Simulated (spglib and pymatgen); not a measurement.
Space group I4/mcm (No. 140); a = b = 7.022 Å, c = 5.812 Å, α = β = γ = 90.00°

| atom | site | symmetry | x | y | z |
|---|---|---|---|---|---|
| Pt | 4a | 422 | 0.0000 | 0.0000 | 0.2500 |
| Pb | 8h | m.2m | 0.1607 | 0.3393 | 0.0000 |

In the conventional cell, repeated periodically, the Pb atom at (0.1607, 0.3393, 0.0000) of the first cell is replaced by Sc; no atom relaxes.

**Question.** Which space group has the crystal after this change?

**Answer.** Orthorhombic, point group mm2 (order 4, from 16), Pearson symbol oS24. Geometry alone; nothing is said of energy. Sites in one of the equivalent settings:

Space group Amm2 (No. 38); a = 5.8120 Å, b = c = 9.9303 Å, α = β = γ = 90.00°

| atom | site | symmetry | x | y | z |
|---|---|---|---|---|---|
| Pt | 8f | 1 | 0.2500 | 0.2500 | 0.2500 |
| Pb | 4d | m.. | 0.0000 | 0.1607 | 0.0000 |
| Pb | 4e | m.. | 0.5000 | 0.1607 | 0.5000 |
| Pb | 2b | mm2 | 0.5000 | 0.5000 | 0.3393 |
| Sc | 2a | mm2 | 0.0000 | 0.0000 | 0.6607 |
| Pb | 2a | mm2 | 0.0000 | 0.0000 | 0.3393 |
| Pb | 2b | mm2 | 0.5000 | 0.5000 | 0.6607 |

The structure is the DFT-relaxed one (GGA, GGA+U or r2SCAN) of Materials Project entry mp-21318. (spglib and pymatgen; tolerance 0.01 Å.)
